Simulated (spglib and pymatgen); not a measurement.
**Rb(AsRh)2 in I4/mmm**

Space group I4/mmm (No. 139); a = b = 4.0145 Å, c = 14.0395 Å, α = β = γ = 90.00°

```tsv
atom	site	symmetry	x	y	z
Rb	2a	4/mmm	0.0000	0.0000	0.0000
As	4e	4mm	0.0000	0.0000	0.3473
Rh	4d	-4m2	0.0000	0.5000	0.2500
```

Problem. Describe the stacking of atomic layers parallel to (110) and the surface mesh of an ideal cut.

Solution. Surface mesh 5.677 Å × 7.572 Å, angle 112.0°, area 39.85 Å². The stacking repeats (up to a lateral shift) every 2.839 Å. Layers (atoms within 0.1 Å grouped), per mesh:

```csv
layer,height (Å),atoms,gap to next (Å)
1,0.00,Rh2,1.42
2,1.42,As2 Rb,1.42
```

Structure: Materials Project mp-1206926, relaxed with DFT. By spglib and pymatgen, symprec 0.01 Å.
